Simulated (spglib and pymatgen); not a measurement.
# Cs2Mn3Se4: one structure

The cell below is in an arbitrary setting: basis, origin, orientation and order of atoms are not standard.

```cif
data_Cs4Mn6Se8
_chemical_formula_sum 'Cs4 Mn6 Se8'
_space_group_name_H-M_alt 'P 1'
_space_group_IT_number 1
_cell_length_a 10.01199
_cell_length_b 10.01199
_cell_length_c 15.91870
_cell_angle_alpha 123.189
_cell_angle_beta 142.654
_cell_angle_gamma 36.565
loop_
_space_group_symop_operation_xyz
  'x, y, z'
loop_
_atom_site_label
_atom_site_type_symbol
_atom_site_fract_x
_atom_site_fract_y
_atom_site_fract_z
_atom_site_occupancy
Cs1 Cs 0.30734 0.48098 0.32455 1
Cs2 Cs 0.34278 0.44554 0.82455 1
Cs3 Cs 0.32754 0.98098 0.58465 1
Cs4 Cs 0.36298 0.94554 0.08465 1
Mn1 Mn 0.04374 0.96326 0.18389 1
Mn2 Mn 0.54374 0.46326 0.68389 1
Mn3 Mn 0.12658 0.96326 0.72531 1
Mn4 Mn 0.58516 0.96326 0.45460 1
Mn5 Mn 0.62658 0.46326 0.22531 1
Mn6 Mn 0.08516 0.46326 0.95460 1
Se1 Se 0.97414 0.84100 0.48899 1
Se2 Se 0.69618 0.58552 0.92021 1
Se3 Se 0.72962 0.08552 0.68693 1
Se4 Se 0.63864 0.64306 0.42021 1
Se5 Se 0.03168 0.78346 0.98899 1
Se6 Se 0.99824 0.28346 0.22227 1
Se7 Se 0.94070 0.34100 0.72227 1
Se8 Se 0.67208 0.14306 0.18693 1
```

Problem. Reduce this cell to its standard setting and name the space group.

Solution. Orthorhombic, point group mmm, Pearson symbol oI36; the primitive cell holds 18 atoms. Sites, in one of the equivalent choices of origin:

Space group Ibam (No. 72); a = 6.2816 Å, b = 12.1472 Å, c = 14.6269 Å, α = β = γ = 90.00°

```json
[
 {"atom": "Cs", "site": "8j", "symmetry": "..m", "x": "0.2323", "y": "0.1200", "z": "0.0000"},
 {"atom": "Mn", "site": "8g", "symmetry": ".2.", "x": "0.0000", "y": "0.2293", "z": "0.2500"},
 {"atom": "Mn", "site": "4b", "symmetry": "222", "x": "0.0000", "y": "0.5000", "z": "0.2500"},
 {"atom": "Se", "site": "16k", "symmetry": "1", "x": "0.2212", "y": "0.3666", "z": "0.1510"}
]
```

The structure is the DFT-relaxed one (GGA, GGA+U or r2SCAN) of Materials Project entry mp-3704. Analysis: spglib and pymatgen, 0.01 Å.
